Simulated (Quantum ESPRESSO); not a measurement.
Output of a Quantum ESPRESSO run (abridged):

```
     file Mg.pbe-n-kjpaw_psl.0.3.0.UPF: wavefunction(s)  3S renormalized
     Message from routine setup:
     using ibrav=0 with symmetry is DISCOURAGED, use correct ibrav instead
     G-vector sticks info
     --------------------
     sticks:   dense  smooth     PW     G-vecs:    dense   smooth      PW
     Sum         745     367    121                26717     9427    1713

     bravais-lattice index     =            0
     lattice parameter (alat)  =       6.2116  a.u.
     unit-cell volume          =     336.8797 (a.u.)^3
     number of atoms/cell      =            2
     number of atomic types    =            1
     number of electrons       =         4.00
     number of Kohn-Sham states=            6
     kinetic-energy cutoff     =      35.0000  Ry
     charge density cutoff     =     280.0000  Ry
     scf convergence threshold =      1.0E-09
     mixing beta               =       0.7000
     number of iterations used =            8  plain     mixing
     Exchange-correlation= SLA  PW   PBX  PBC
                           (   1   4   3   4   0   0   0)

     crystal axes: (cart. coord. in units of alat)
               a(1) = (   0.500000  -0.866025   0.000000 )
               a(2) = (   0.500000   0.866025   0.000000 )
               a(3) = (   0.000000   0.000000   1.623053 )

     reciprocal axes: (cart. coord. in units 2 pi/alat)
               b(1) = (  1.000000 -0.577350  0.000000 )
               b(2) = (  1.000000  0.577350 -0.000000 )
               b(3) = ( -0.000000  0.000000  0.616123 )

     ./Mg.pbe-n-kjpaw_psl.0.3.0.UPF
     Pseudo is Projector augmented-wave + core cor, Zval =  2.0
     Shape of augmentation charge: PSQ
     Using radial grid of 1129 points,  4 beta functions with:
     Q(r) pseudized with 0 coefficients

     atomic species   valence    mass     pseudopotential
     Mg                2.00    24.30500     Mg( 1.00)

     24 Sym. Ops., with inversion, found (12 have fractional translation)

   Cartesian axes

     site n.     atom                  positions (alat units)
         1        Mg     tau(   1) = (   0.5000000   0.2886751   0.4057633  )
         2        Mg     tau(   2) = (   0.5000000  -0.2886751   1.2172897  )

     number of k points=    76  Fermi-Dirac smearing, width (Ry)=  0.0073
                       cart. coord. in units 2pi/alat
        k(    1) = (   0.0000000   0.0000000   0.0000000), wk =   0.0023148
        k(    2) = (   0.0000000   0.0000000   0.1026871), wk =   0.0046296
        k(    3) = (   0.0000000   0.0000000   0.2053743), wk =   0.0046296
   [... 73 lines left out ...]

     Dense  grid:    26717 G-vectors     FFT dimensions: (  36,  36,  54)

     Smooth grid:     9427 G-vectors     FFT dimensions: (  24,  24,  40)

     Initial potential from superposition of free atoms

     starting charge       3.9982, renormalised to       4.0000

     Self-consistent Calculation

     iteration #  1     ecut=    35.00 Ry     beta= 0.70
     Davidson diagonalization with overlap
     ethr =  1.00E-02,  avg # of iterations =  3.9

     Threshold (ethr) on eigenvalues was too large:
     Diagonalizing with lowered threshold

     Davidson diagonalization with overlap
     ethr =  1.89E-04,  avg # of iterations =  3.2

     total energy              =     -67.23239507 Ry
     estimated scf accuracy    <       0.00758413 Ry

     iteration #  2     ecut=    35.00 Ry     beta= 0.70
     Davidson diagonalization with overlap
     ethr =  1.90E-04,  avg # of iterations =  1.0

     total energy              =     -67.23246686 Ry
     estimated scf accuracy    <       0.00068011 Ry

     iteration #  3     ecut=    35.00 Ry     beta= 0.70
     Davidson diagonalization with overlap
     ethr =  1.70E-05,  avg # of iterations =  2.9

     total energy              =     -67.23260987 Ry
     estimated scf accuracy    <       0.00000034 Ry

   [... 2 blocks of this kind left out ...]

     iteration #  6     ecut=    35.00 Ry     beta= 0.70
     Davidson diagonalization with overlap
     ethr =  8.54E-09,  avg # of iterations =  4.5

     total energy              =     -67.23270761 Ry
     estimated scf accuracy    <          1.4E-09 Ry

     iteration #  7     ecut=    35.00 Ry     beta= 0.70
     Davidson diagonalization with overlap
     ethr =  3.46E-11,  avg # of iterations =  5.4

     End of self-consistent calculation

          k = 0.0000 0.0000 0.0000 (  1165 PWs)   bands (ev):

    -3.4817   1.5618   1.8611  13.4948  13.4948  13.5654

          k = 0.0000 0.0000 0.1027 (  1165 PWs)   bands (ev):

    -3.3340   0.1443   3.5364  12.9556  13.6052  13.6052

   [... 74 blocks of this kind left out ...]

     the Fermi energy is     3.0914 ev

!    total energy              =     -67.23270764 Ry
     estimated scf accuracy    <          5.7E-10 Ry
     smearing contrib. (-TS)   =      -0.00207944 Ry
     internal energy E=F+TS    =     -67.23062820 Ry

     The total energy is F=E-TS. E is the sum of the following terms:
     one-electron contribution =       2.66484507 Ry
     hartree contribution      =       0.00592082 Ry
     xc contribution           =      -3.13664129 Ry
     ewald contribution        =      -4.18370100 Ry
     one-center paw contrib.   =     -62.58105180 Ry

     convergence has been achieved in   7 iterations

     Forces acting on atoms (cartesian axes, Ry/au):

     atom    1 type  1   force =     0.00000000    0.00000000    0.00000000
     atom    2 type  1   force =    -0.00000000    0.00000000    0.00000000

     Total force =     0.000000     Total SCF correction =     0.000000

          total   stress  (Ry/bohr**3)                   (kbar)     P=      -26.42
  -0.00016820  -0.00000000   0.00000000          -24.74       -0.00        0.00
   0.00000000  -0.00016820   0.00000000            0.00      -24.74        0.00
   0.00000000   0.00000000  -0.00020233            0.00        0.00      -29.76

   JOB DONE.
```

Question: Reconstruct the input of this run.

Answer: Other spellings and defaults could give the same log, and not every line can be read from it. The input that was run (DFT, PBE, plane waves, SSSP 1.1.2 efficiency (PBE) pseudopotentials):

```fortran
&CONTROL
   calculation = 'scf',
   prefix = 'mg',
   outdir = './tmp',
   pseudo_dir = './',
   tprnfor = .true.,
   tstress = .true.,
/
&SYSTEM
   ibrav = 0,
   celldm(1) = 6.21160520,
   nat = 2,
   ntyp = 1,
   ecutwfc = 35,
   ecutrho = 280,
   occupations = 'smearing',
   smearing = 'fd',
   degauss = 0.0073499,
/
&ELECTRONS
   conv_thr = 1.0d-9,
/
ATOMIC_SPECIES
Mg    24.3050  Mg.pbe-n-kjpaw_psl.0.3.0.UPF
ATOMIC_POSITIONS {alat}
Mg    0.50000000    0.28867514    0.40576325
Mg    0.50000000   -0.28867514    1.21728975
K_POINTS {automatic}
12 12 6  0 0 0
CELL_PARAMETERS {alat}
   0.50000000    -0.86602540     0.00000000
   0.50000000     0.86602540     0.00000000
   0.00000000     0.00000000     1.62305300
```

The starting cell has typed, rounded lattice constants, without a prior relaxation at this level. Its lattice was rescaled by a random factor within 2.5 % of one.
